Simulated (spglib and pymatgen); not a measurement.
Film: La2Os2I, P6₃/mmc (No. 194), a = b = 4.3281 Å, c = 18.0751 Å, α = β = 90.00°, γ = 120.00°.

Substrate: Ge, Fd-3m, origin choice 1 (No. 227), a = b = c = 5.6749 Å, α = β = γ = 90.00°; face (001).

**Question.** How well do low-index faces of La2Os2I match Ge (001)? Give a small common cell within about 3 % in length and 1 % in angle.

**Answer.** This is not unique; one that fits is lattice matching after Zur and McGill, cells up to 250 Å², about 3 % in length and 1 % in angle, strain as put on the film; geometry alone, chemistry at the interface ignored.

```tsv
film face	film meshes	substrate meshes	area (Å²)	side 1 (Å)	side 2 (Å)	angle (°)	strain 1 (%)	strain 2 (%)
(001)	15	15	241.5	12.69	20.06	71.6	-2.3	+1.2
(100)	none	–	–	–	–	–	–	–
(110)	none	–	–	–	–	–	–	–
(101)	none	–	–	–	–	–	–	–
```

Ge: Structure: Materials Project mp-32, relaxed with DFT.

Structure: Materials Project mp-1205536, relaxed with DFT. (spglib and pymatgen; tolerance 0.01 Å.)
